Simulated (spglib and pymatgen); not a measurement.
## ZnGeAs$_{2}$ in P-4m2

Space group P-4m2 (No. 115); a = b = 4.0455 Å, c = 5.7516 Å, α = β = γ = 90.00°

| atom | site | symmetry | x | y | z |
|---|---|---|---|---|---|
| Zn | 1b | -4m2 | 0.5000 | 0.5000 | 0.0000 |
| Ge | 1d | -4m2 | 0.0000 | 0.0000 | 0.5000 |
| As | 2g | 2mm. | 0.0000 | 0.5000 | 0.2425 |

In the conventional cell, repeated periodically, the As atom at (0.0000, 0.5000, 0.2425) of the first cell is removed; no atom relaxes.

Question: What space group results, and how do the sites split?

Answer: Orthorhombic, point group mm2 (order 4, from 8), Pearson symbol oP3. Sites in one of the equivalent settings:

Space group Pmm2 (No. 25); a = b = 4.046 Å, c = 5.752 Å, α = β = γ = 90.00°

```csv
atom,site,symmetry,x,y,z
Zn,1d,mm2,0.5000,0.5000,0.0000
Ge,1a,mm2,0.0000,0.0000,0.5000
As,1c,mm2,0.5000,0.0000,0.7575
```

Coordinates from mp-1215440 of the Materials Project (computed, not measured). By spglib and pymatgen, symprec 0.01 Å.
